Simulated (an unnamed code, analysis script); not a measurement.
# Collinear and non-collinear states of CuF2, part 2 of 2

Wanted: the lowest arrangement of moments that fits this cell of CuF2.

unnamed code; PBE with U = 6 eV on Cu d, PAW set soft_2.

So far. Step 2 (The collinear state): The run ends ferromagnetic, with a net moment of 4 μB a cell. Only this order was typed.

## (3) Start: ferro

Level of this step: unnamed-code DFT on spinors from a typed pattern of moment directions; PBE+U, PAW default (unnamed code).

The parallel pattern comes first.

The input, input.yaml:

```yaml
crystal:
  lattice:
    - [2.7868682953, 0.0, -4.5589330534]
    - [-3.32, -4.54, 0.0]
    - [-3.32, 4.54, 0.0]
  atoms:
    - { symbol: Cu, position: [0.0, 0.5, 0.5], spin: 0.8, spin_axis: [0.0, 0.0, 1.0] }
    - { symbol: Cu, position: [0.0, 0.0, 0.0], spin: 0.8, spin_axis: [0.0, 0.0, 1.0] }
    - { symbol: Cu, position: [0.5, 0.25, 0.75], spin: 0.8, spin_axis: [0.0, 0.0, 1.0] }
    - { symbol: Cu, position: [0.5, 0.75, 0.25], spin: 0.8, spin_axis: [0.0, 0.0, 1.0] }
    - { symbol: F, position: [0.7, 0.222, 0.522] }
    - { symbol: F, position: [0.7, 0.722, 0.022] }
    - { symbol: F, position: [0.8, 0.728, 0.528] }
    - { symbol: F, position: [0.8, 0.228, 0.028] }
    - { symbol: F, position: [0.3, 0.778, 0.478] }
    - { symbol: F, position: [0.3, 0.278, 0.978] }
    - { symbol: F, position: [0.2, 0.272, 0.472] }
    - { symbol: F, position: [0.2, 0.772, 0.972] }
kpoints:
  mp_grid: { grid: [5, 5, 5] }
hamiltonian:
  xc: pbe
  hubbard: { sites: [{ species: Cu, l: d, u_eff: 6.0 }] }
scf:
  occupations: { method: fermi_dirac, width: 0.05 }
  max_iter: 120
  convergence: { dr2_threshold: 1.0e-08 }
  lower_state_search: "off"
basis:
  ecutwfc: 420.0
magnetization:
  noncollinear: true
```

Command:

```console
dft run input.yaml --threads 1 --pin off --max-ram 2048MiB --backend cpu --events-out ev --progress --plain --runs-dir out
```

Numbers of over 12 decimals in the logs are rounded to 6 here.

The log of the run:

```text
[...]
Crystal: 12 atoms, lattice volume = 137.432 Å³
Basis set: ecut = 420 eV, 2681 PW (Γ)
Bands: 160, of which v1, the nominal top of the filled ones, is band 132 counted from 1 (131 counted from 0)
Symmetry: 4 space group operations + 4 with time reversal
[...]
k-points: 39 of 125 (time reversal used)
[...]
Starting moments: Σ|m| = 3.2 μB on 4 of 12 sites
[...]
SCF iter   1: F=—  HF=-32975.159425 eV  |F-HF|=—  |Δ(HF+E_count)|=         —  Δρ=2.75e-1  dr2=7.89e1  dr2_m=5.30e0  ethr=3.10e-3  |M|=5.81e-1 ∫|m|=6.08e-1 μB  |m|>n=0.0e0 m-floor=0.0e0 τ_xc=0.0e0  β_m=0.30  ⟨swp⟩=5.5  Hψ=21746  notcnv=0  defer=160
[...]
spin=Noncollinear: Kerker preconditioning applied to the charge; magnetization (m_x, m_y, m_z) channels mix plain (no charge-response kernel on spin).
SCF iter   2: F=—  HF=-32957.901575 eV  |F-HF|=—  |Δ(HF+E_count)|=    1.73e1  Δρ=8.99e-2  dr2=9.87e0  dr2_m=1.70e0  ethr=3.10e-3  |M|=1.01e0 ∫|m|=1.03e0 μB  |m|>n=0.0e0 m-floor=0.0e0 τ_xc=0.0e0  β_m=0.30  ⟨swp⟩=3.1  Hψ=12959  notcnv=0  defer=700
[...]
SCF iter  25: F=-32960.111334 eV  HF=-32960.111334 eV  |F-HF|=3.22e-9  |Δ(HF+E_count)|=   8.90e-8  Δρ=2.48e-6  dr2=4.17e-9  dr2_m=5.89e-10  ethr=7.58e-12  |M|=4.00e0 ∫|m|=4.17e0 μB  |m|>n=0.0e0 m-floor=0.0e0 τ_xc=0.0e0  ⟨swp⟩=2.0  Hψ=17014  notcnv=0
SCF 1 converged in 25 iterations: F = -32960.111334 eV  dr2 = 4.17e-9
[...]
SCF converged after 25 iterations
Stability not checked: this state was not tested for a lower state beside it, because this non-collinear magnet's GGA is evaluated by the locally collinear projection, under which the energy is not smooth in the magnetisation (locally_collinear_gga; see scf.lower_state_search)
Magnetization: |M| = 4.0000 μB,  M = (+0.0000, +0.0000, +4.0000) μB
Absolute magnetization: 4.0946 μB (∫|m|, with the PAW one-centre terms)
Moment direction: held on its axis by an average over the rotations of spin about it
  site 0: m = (+0.0000, +0.0000, +0.7975) μB, |m| = 0.7975 μB  (R = 0.79 Å)
  site 1: m = (+0.0000, +0.0000, +0.7975) μB, |m| = 0.7975 μB  (R = 0.79 Å)
  site 2: m = (+0.0000, +0.0000, +0.7975) μB, |m| = 0.7975 μB  (R = 0.79 Å)
  site 3: m = (+0.0000, +0.0000, +0.7975) μB, |m| = 0.7975 μB  (R = 0.79 Å)
  site 4: m = (+0.0000, +0.0000, +0.0872) μB, |m| = 0.0872 μB  (R = 0.79 Å)
  site 5: m = (+0.0000, +0.0000, +0.0872) μB, |m| = 0.0872 μB  (R = 0.79 Å)
  site 6: m = (+0.0000, +0.0000, +0.0872) μB, |m| = 0.0872 μB  (R = 0.79 Å)
  site 7: m = (+0.0000, +0.0000, +0.0872) μB, |m| = 0.0872 μB  (R = 0.79 Å)
  site 8: m = (+0.0000, +0.0000, +0.0872) μB, |m| = 0.0872 μB  (R = 0.79 Å)
  site 9: m = (+0.0000, +0.0000, +0.0872) μB, |m| = 0.0872 μB  (R = 0.79 Å)
  site 10: m = (+0.0000, +0.0000, +0.0872) μB, |m| = 0.0872 μB  (R = 0.79 Å)
  site 11: m = (+0.0000, +0.0000, +0.0872) μB, |m| = 0.0872 μB  (R = 0.79 Å)
Free energy (F): -32960.111334 eV
[...]
Internal energy: -32960.111334 eV  (E = F + TS)
E sigma→0 (E₀):  -32960.111334 eV
Fermi energy:    6.013957 eV
[...]
--- Hubbard shell moments (per corrected site; Tr N, ν in electrons; μ in μ_B) ---
  shell 0: Tr N=9.1695  μ_S=(+0.0000, -0.0000, +0.7794)  μ_L=(-0.0000, -0.0000, -0.0000)  μ=(-0.0000, -0.0000, +0.7794)  ν=0.0000 along (+0.000, +0.000, +1.000)
[...]
shell 2: Tr N=9.1695  μ_S=(+0.0000, -0.0000, +0.7794)  μ_L=(-0.0000, +0.0000, -0.0000)  μ=(-0.0000, +0.0000, +0.7794)  ν=0.0000 along (+0.000, +0.000, +1.000)
[...]
Occupation matrices written to <dir>
```

It took 7.3 min on 1 thread of Intel Xeon at 2.70GHz, shared host; peak memory 1.6 GiB.

It ends ferromagnetic; the largest site carries 0.797 μB.

Spin moment in the atom's sphere by atom:

```
atom  x (μB)  y (μB)  z (μB)   size
 Cu1   0.000   0.000   0.797  0.797
 Cu2   0.000   0.000   0.797  0.797
 Cu3   0.000   0.000   0.797  0.797
 Cu4   0.000   0.000   0.797  0.797
  F5   0.000   0.000   0.087  0.087
  F6   0.000   0.000   0.087  0.087
  F7   0.000   0.000   0.087  0.087
  F8   0.000   0.000   0.087  0.087
  F9   0.000   0.000   0.087  0.087
 F10   0.000   0.000   0.087  0.087
 F11   0.000   0.000   0.087  0.087
 F12   0.000   0.000   0.087  0.087
```

## (4) Start: tetrahedral

A symmetric pattern; a run keeps it where it is stationary.

input.yaml, the sections that differ from step 3:

```yaml
crystal:
  lattice:
    - [2.7868682953, 0.0, -4.5589330534]
    - [-3.32, -4.54, 0.0]
    - [-3.32, 4.54, 0.0]
  atoms:
    - { symbol: Cu, position: [0.0, 0.5, 0.5], spin: 0.8, spin_axis: [0.57735, 0.57735, 0.57735] }
    - { symbol: Cu, position: [0.0, 0.0, 0.0], spin: 0.8, spin_axis: [0.57735, -0.57735, -0.57735] }
    - { symbol: Cu, position: [0.5, 0.25, 0.75], spin: 0.8, spin_axis: [-0.57735, 0.57735, -0.57735] }
    - { symbol: Cu, position: [0.5, 0.75, 0.25], spin: 0.8, spin_axis: [-0.57735, -0.57735, 0.57735] }
    - { symbol: F, position: [0.7, 0.222, 0.522] }
    - { symbol: F, position: [0.7, 0.722, 0.022] }
    - { symbol: F, position: [0.8, 0.728, 0.528] }
    - { symbol: F, position: [0.8, 0.228, 0.028] }
    - { symbol: F, position: [0.3, 0.778, 0.478] }
    - { symbol: F, position: [0.3, 0.278, 0.978] }
    - { symbol: F, position: [0.2, 0.272, 0.472] }
    - { symbol: F, position: [0.2, 0.772, 0.972] }
output:
  write_density: true
  write_potential: true
  elf: true
  volumetric_format: npy
# kpoints, hamiltonian, scf, basis, magnetization: as in step 3
```

The log of the run:

```text
Cu: projections on atomic orbitals take those of the free atom [Ne] 3s2 3p6 3d10 4s1, of charge +0.00 (hamiltonian.pseudopotentials.projection_atoms); the dataset's partial waves leave at most 2.0e-6 of an orbital's norm unspanned inside its sphere
F: projections on atomic orbitals take those of the free atom [He] 2s2 2p5, of charge +0.00 (hamiltonian.pseudopotentials.projection_atoms); the dataset's partial waves leave at most 1.6e-8 of an orbital's norm unspanned inside its sphere
Engine: dft, x86_64-unknown-linux-gnu
Pseudopotentials: kind: paw
[...]
SCF iter  43: F=—  HF=-32960.201205 eV  |F-HF|=—  |Δ(HF+E_count)|=   8.82e-6  Δρ=1.46e-4  dr2=1.56e-6  dr2_m=7.54e-6  ethr=5.43e-10  |M|=2.16e-4 ∫|m|=3.76e0 μB  |m|>n=0.0e0 m-floor=0.0e0 τ_xc=4.0e-4 mc-row=0.0e0  β_m=0.41  ⟨swp⟩=5.0  Hψ=41721  notcnv=0  recentre
SCF iter  44: F=—  HF=-32960.201212 eV  |F-HF|=—  |Δ(HF+E_count)|=   7.73e-6  Δρ=1.08e-4  dr2=4.41e-7  dr2_m=3.87e-6  ethr=5.43e-10  |M|=2.00e-4 ∫|m|=3.76e0 μB  |m|>n=0.0e0 m-floor=0.0e0 τ_xc=4.3e-4 mc-row=0.0e0  β_m=0.42  ⟨swp⟩=4.0  Hψ=30720  notcnv=0
Error: SIGTERM received: cancelled by the caller after 44 completed SCF iterations
```

Run time: 62 min. Hardware: 1 thread; peak memory 1.9 GiB.

The run was cut off at the time left to it in the session, and no result is taken from it.

## (5) Start: collinear ++--

input.yaml, the sections that differ from step 4:

```yaml
crystal:
  lattice:
    - [2.7868682953, 0.0, -4.5589330534]
    - [-3.32, -4.54, 0.0]
    - [-3.32, 4.54, 0.0]
  atoms:
    - { symbol: Cu, position: [0.0, 0.5, 0.5], spin: 0.8, spin_axis: [0.0, 0.0, 1.0] }
    - { symbol: Cu, position: [0.0, 0.0, 0.0], spin: 0.8, spin_axis: [0.0, 0.0, 1.0] }
    - { symbol: Cu, position: [0.5, 0.25, 0.75], spin: 0.8, spin_axis: [0.0, 0.0, -1.0] }
    - { symbol: Cu, position: [0.5, 0.75, 0.25], spin: 0.8, spin_axis: [0.0, 0.0, -1.0] }
    - { symbol: F, position: [0.7, 0.222, 0.522] }
    - { symbol: F, position: [0.7, 0.722, 0.022] }
    - { symbol: F, position: [0.8, 0.728, 0.528] }
    - { symbol: F, position: [0.8, 0.228, 0.028] }
    - { symbol: F, position: [0.3, 0.778, 0.478] }
    - { symbol: F, position: [0.3, 0.278, 0.978] }
    - { symbol: F, position: [0.2, 0.272, 0.472] }
    - { symbol: F, position: [0.2, 0.772, 0.972] }
# kpoints, hamiltonian, scf, basis, magnetization: as in step 4
# output: removed
```

The log of the run:

```text
[...]
Crystal: 12 atoms, lattice volume = 137.432 Å³
Basis set: ecut = 420 eV, 2681 PW (Γ)
Bands: 160, of which v1, the nominal top of the filled ones, is band 132 counted from 1 (131 counted from 0)
Symmetry: 8 space group operations
[...]
k-points: 39 of 125
[...]
Starting moments: Σ|m| = 3.2 μB on 4 of 12 sites
[...]
--- Hubbard shell moments (per corrected site; Tr N, ν in electrons; μ in μ_B) ---
  shell 0: Tr N=9.1767  μ_S=(+0.0000, -0.0000, +0.7650)  μ_L=(-0.0000, +0.0000, +0.0000)  μ=(-0.0000, +0.0000, +0.7650)  ν=0.0000 along (+0.000, +0.000, +1.000)
[...]
shell 2: Tr N=9.1767  μ_S=(+0.0000, -0.0000, -0.7650)  μ_L=(+0.0000, +0.0000, -0.0000)  μ=(+0.0000, +0.0000, -0.7650)  ν=0.0000 along (-0.000, -0.000, -1.000)
[...]
Occupation matrices written to <dir>
[key lines of the parts left out:]
SCF converged after 19 iterations
Magnetization: |M| = 0.0000 μB,  M = (+0.0000, +0.0000, +0.0000) μB
Free energy (F): -32960.201217 eV
Fermi energy:    6.086333 eV
```

The job ended after 5.2 min (1 thread; peak memory 1.6 GiB).

It ends antiferromagnetic; the largest site carries 0.779 μB.

Spin moment in the atom's sphere by atom:

```
atom  x (μB)  y (μB)  z (μB)   size
 Cu1   0.000   0.000   0.779  0.779
 Cu2   0.000   0.000   0.779  0.779
 Cu3   0.000   0.000  -0.779  0.779
 Cu4   0.000   0.000  -0.779  0.779
  F5   0.000   0.000   0.001  0.001
  F6   0.000   0.000   0.001  0.001
  F7   0.000   0.000  -0.001  0.001
  F8   0.000   0.000  -0.001  0.001
  F9   0.000   0.000   0.001  0.001
 F10   0.000   0.000   0.001  0.001
 F11   0.000   0.000  -0.001  0.001
 F12   0.000   0.000  -0.001  0.001
```

Between step 3 and this run (antiferromagnetic and other starting moments) the value for the largest spin moment in the atom's sphere moves from 0.797 μB to 0.779 μB (-2 %).

## (6) Start: random 2

Random directions favour no pattern, so the moments can find one that was not thought of.

input.yaml, the sections that differ from step 5:

```yaml
crystal:
  lattice:
    - [2.7868682953, 0.0, -4.5589330534]
    - [-3.32, -4.54, 0.0]
    - [-3.32, 4.54, 0.0]
  atoms:
    - { symbol: Cu, position: [0.0, 0.5, 0.5], spin: 0.8, spin_axis: [0.804151, -0.461355, -0.374823] }
    - { symbol: Cu, position: [0.0, 0.0, 0.0], spin: 0.8, spin_axis: [-0.111893, 0.738837, 0.664529] }
    - { symbol: Cu, position: [0.5, 0.25, 0.75], spin: 0.8, spin_axis: [0.695257, -0.713133, -0.089774] }
    - { symbol: Cu, position: [0.5, 0.75, 0.25], spin: 0.8, spin_axis: [-0.010507, -0.890136, 0.455574] }
    - { symbol: F, position: [0.7, 0.222, 0.522] }
    - { symbol: F, position: [0.7, 0.722, 0.022] }
    - { symbol: F, position: [0.8, 0.728, 0.528] }
    - { symbol: F, position: [0.8, 0.228, 0.028] }
    - { symbol: F, position: [0.3, 0.778, 0.478] }
    - { symbol: F, position: [0.3, 0.278, 0.978] }
    - { symbol: F, position: [0.2, 0.272, 0.472] }
    - { symbol: F, position: [0.2, 0.772, 0.972] }
# kpoints, hamiltonian, scf, basis, magnetization: as in step 5
```

Command:

```console
dft run input.yaml --threads 2 --pin off --max-ram 4096MiB --backend cpu --events-out ev --progress --plain --runs-dir out
```

The log of the run:

```text
[...]
Crystal: 12 atoms, lattice volume = 137.432 Å³
Basis set: ecut = 420 eV, 2681 PW (Γ)
Bands: 160, of which v1, the nominal top of the filled ones, is band 132 counted from 1 (131 counted from 0)
Symmetry: 1 space group operations
[...]
k-points: 125
[...]
Starting moments: Σ|m| = 3.2 μB on 4 of 12 sites
[...]
shell 2: Tr N=9.1767  μ_S=(-0.1332, -0.7304, +0.1841)  μ_L=(-0.0000, -0.0000, -0.0000)  μ=(-0.1332, -0.7304, +0.1841)  ν=0.0001 along (-0.174, -0.955, +0.241)
  shell 3: Tr N=9.1767  μ_S=(-0.1333, -0.7304, +0.1840)  μ_L=(+0.0000, +0.0000, -0.0000)  μ=(-0.1333, -0.7304, +0.1840)  ν=0.0001 along (-0.174, -0.955, +0.241)
Occupation matrices written to <dir>
[key lines of the parts left out:]
SCF converged after 74 iterations
Magnetization: |M| = 0.0001 μB,  M = (-0.0001, +0.0000, -0.0000) μB
Free energy (F): -32960.201217 eV
Fermi energy:    6.086328 eV
```

Wall time 60 min (2 threads); peak memory 3.8 GiB; 2 h of CPU time.

It ends antiferromagnetic; the largest site carries 0.779 μB.

Spin moment in the atom's sphere by atom:

```
atom  x (μB)  y (μB)  z (μB)   size
 Cu1   0.136   0.744  -0.187  0.779
 Cu2   0.136   0.744  -0.187  0.779
 Cu3  -0.136  -0.744   0.187  0.779
 Cu4  -0.136  -0.744   0.187  0.779
  F5   0.000   0.001   0.000  0.001
  F6   0.000   0.001   0.000  0.001
  F7   0.000  -0.001   0.000  0.001
  F8   0.000  -0.001   0.000  0.001
  F9   0.000   0.001   0.000  0.001
 F10   0.000   0.001   0.000  0.001
 F11   0.000  -0.001   0.000  0.001
 F12   0.000  -0.001   0.000  0.001
```

## (7) Start: collinear +-+-

input.yaml, the sections that differ from step 6:

```yaml
crystal:
  lattice:
    - [2.7868682953, 0.0, -4.5589330534]
    - [-3.32, -4.54, 0.0]
    - [-3.32, 4.54, 0.0]
  atoms:
    - { symbol: Cu, position: [0.0, 0.5, 0.5], spin: 0.8, spin_axis: [0.0, 0.0, 1.0] }
    - { symbol: Cu, position: [0.0, 0.0, 0.0], spin: 0.8, spin_axis: [0.0, 0.0, -1.0] }
    - { symbol: Cu, position: [0.5, 0.25, 0.75], spin: 0.8, spin_axis: [0.0, 0.0, 1.0] }
    - { symbol: Cu, position: [0.5, 0.75, 0.25], spin: 0.8, spin_axis: [0.0, 0.0, -1.0] }
    - { symbol: F, position: [0.7, 0.222, 0.522] }
    - { symbol: F, position: [0.7, 0.722, 0.022] }
    - { symbol: F, position: [0.8, 0.728, 0.528] }
    - { symbol: F, position: [0.8, 0.228, 0.028] }
    - { symbol: F, position: [0.3, 0.778, 0.478] }
    - { symbol: F, position: [0.3, 0.278, 0.978] }
    - { symbol: F, position: [0.2, 0.272, 0.472] }
    - { symbol: F, position: [0.2, 0.772, 0.972] }
# kpoints, hamiltonian, scf, basis, magnetization: as in step 6
```

The log of the run:

```text
[...]
Crystal: 12 atoms, lattice volume = 137.432 Å³
Basis set: ecut = 420 eV, 2681 PW (Γ)
Bands: 160, of which v1, the nominal top of the filled ones, is band 132 counted from 1 (131 counted from 0)
Symmetry: 2 space group operations + 2 with time reversal
[...]
k-points: 39 of 125 (time reversal used)
[...]
Starting moments: Σ|m| = 3.2 μB on 4 of 12 sites
[...]
shell 2: Tr N=9.1731  μ_S=(+0.0000, -0.0000, +0.7714)  μ_L=(+0.0000, +0.0000, +0.0000)  μ=(+0.0000, +0.0000, +0.7714)  ν=0.0000 along (+0.000, +0.000, +1.000)
  shell 3: Tr N=9.1731  μ_S=(+0.0000, -0.0000, -0.7714)  μ_L=(-0.0000, -0.0000, -0.0000)  μ=(-0.0000, -0.0000, -0.7714)  ν=0.0000 along (-0.000, -0.000, -1.000)
Occupation matrices written to <dir>
[key lines of the parts left out:]
SCF converged after 21 iterations
Magnetization: |M| = 0.0000 μB,  M = (+0.0000, +0.0000, -0.0000) μB
Free energy (F): -32960.155354 eV
Fermi energy:    6.019225 eV
```

Wall time 3.6 min (2 threads); peak memory 1.8 GiB.

It ends antiferromagnetic; the largest site carries 0.787 μB.

## (8) Start: 90 degrees in a plane

input.yaml, the sections that differ from step 7:

```yaml
crystal:
  lattice:
    - [2.7868682953, 0.0, -4.5589330534]
    - [-3.32, -4.54, 0.0]
    - [-3.32, 4.54, 0.0]
  atoms:
    - { symbol: Cu, position: [0.0, 0.5, 0.5], spin: 0.8, spin_axis: [1.0, 0.0, 0.0] }
    - { symbol: Cu, position: [0.0, 0.0, 0.0], spin: 0.8, spin_axis: [0.0, 1.0, 0.0] }
    - { symbol: Cu, position: [0.5, 0.25, 0.75], spin: 0.8, spin_axis: [-1.0, 0.0, 0.0] }
    - { symbol: Cu, position: [0.5, 0.75, 0.25], spin: 0.8, spin_axis: [0.0, -1.0, 0.0] }
    - { symbol: F, position: [0.7, 0.222, 0.522] }
    - { symbol: F, position: [0.7, 0.722, 0.022] }
    - { symbol: F, position: [0.8, 0.728, 0.528] }
    - { symbol: F, position: [0.8, 0.228, 0.028] }
    - { symbol: F, position: [0.3, 0.778, 0.478] }
    - { symbol: F, position: [0.3, 0.278, 0.978] }
    - { symbol: F, position: [0.2, 0.272, 0.472] }
    - { symbol: F, position: [0.2, 0.772, 0.972] }
# kpoints, hamiltonian, scf, basis, magnetization: as in step 7
```

The log of the run:

```text
Cu: projections on atomic orbitals take those of the free atom [Ne] 3s2 3p6 3d10 4s1, of charge +0.00 (hamiltonian.pseudopotentials.projection_atoms); the dataset's partial waves leave at most 2.0e-6 of an orbital's norm unspanned inside its sphere
F: projections on atomic orbitals take those of the free atom [He] 2s2 2p5, of charge +0.00 (hamiltonian.pseudopotentials.projection_atoms); the dataset's partial waves leave at most 1.6e-8 of an orbital's norm unspanned inside its sphere
Engine: dft, x86_64-unknown-linux-gnu
Pseudopotentials: kind: paw
[...]
SCF iter  40: F=—  HF=-32960.201216 eV  |F-HF|=—  |Δ(HF+E_count)|=   5.84e-8  Δρ=3.31e-6  dr2=1.13e-8  dr2_m=6.49e-9  ethr=3.40e-12  |M|=6.35e-4 ∫|m|=3.76e0 μB  |m|>n=0.0e0 m-floor=0.0e0 τ_xc=3.0e-5 mc-row=0.0e0  β_m=0.73  ⟨swp⟩=3.0  Hψ=53504  notcnv=0
SCF iter  41: F=—  HF=-32960.201216 eV  |F-HF|=—  |Δ(HF+E_count)|=   3.41e-8  Δρ=3.72e-6  dr2=9.03e-9  dr2_m=8.57e-9  ethr=3.40e-12  |M|=3.72e-4 ∫|m|=3.76e0 μB  |m|>n=0.0e0 m-floor=0.0e0 τ_xc=3.3e-5 mc-row=0.0e0  β_m=0.68  ⟨swp⟩=1.0  Hψ=57574  notcnv=0
```

Elapsed: 24 min, on 2 threads; peak memory 3.8 GiB.

The run was cut off at the time left to it in the session, and no result is taken from it.

## (9) Side runs that gave no result

| changed | outcome |
| --- | --- |
| none (memory cap of the command) | refused or stopped by the program |

## (10) Ranking

The last two columns average e·e over the pairs of the two nearest shells of magnetic atoms: 1 is parallel, −1 opposed.

The states reached:

```
         start        final state  energy (meV/magnetic atom)  net moment (μB/cell)  mean moment (μB)  least moment (μB)  typed angles to the first (deg)  final angles to the first (deg)  triple product of the first three  mean cosine, nearest magnetic neighbours  second shell
         ferro      ferromagnetic                       22.47                     4            0.7975             0.7975                            0 0 0                            0 0 0                                  0                                         1             1
collinear ++--  antiferromagnetic                           0                     0            0.7788             0.7788                        0 180 180                        0 180 180                                  0                                         1            -1
      random 2  antiferromagnetic                           0               1.00e-4            0.7788             0.7788                        133 23 77                        0 180 180                                  0                                         1            -1
collinear +-+-  antiferromagnetic                       11.47                     0            0.7871             0.7871                        180 0 180                        180 0 180                                  0                                        -1             0
```

## (11) What came out

```json
{
 "lowest state found": "antiferromagnetic",
 "mean cosine between nearest magnetic neighbours there": "1.0",
 "net moment of the lowest state": "0 μB a cell",
 "mean moment in the lowest state": "0.779 μB"
}
```

The lowest state found is antiferromagnetic, reached from the start «collinear ++--», 11.5 meV a magnetic atom under the next one (antiferromagnetic). 2 of the 4 converged starts end within 0.1 meV of the lowest. 1 start left the typed angles, so their energies belong to the state reached. No result came from «tetrahedral» and «90 degrees in a plane». Without spin–orbit coupling only the angles between moments count. Under a U each start can settle in its own orbital filling, which enters the ranking. Only the listed patterns were tried. The 6 spinor runs took 2.7 h of wall time, added up.

[Logs and program files are shortened in this print: banners, set-up blocks, solver, clock and traceback lines can be left out without a mark of their own.]

[Logs are printed without paths, hosts, clocks, repeated set-up lines and the standing remarks that a program may print on its own settings, such as how far it seeks lower states.]

[Hosts, paths, dates, database ids (printed as entryN), source tags and the programs' standing remarks are cut or masked in the printed files.]
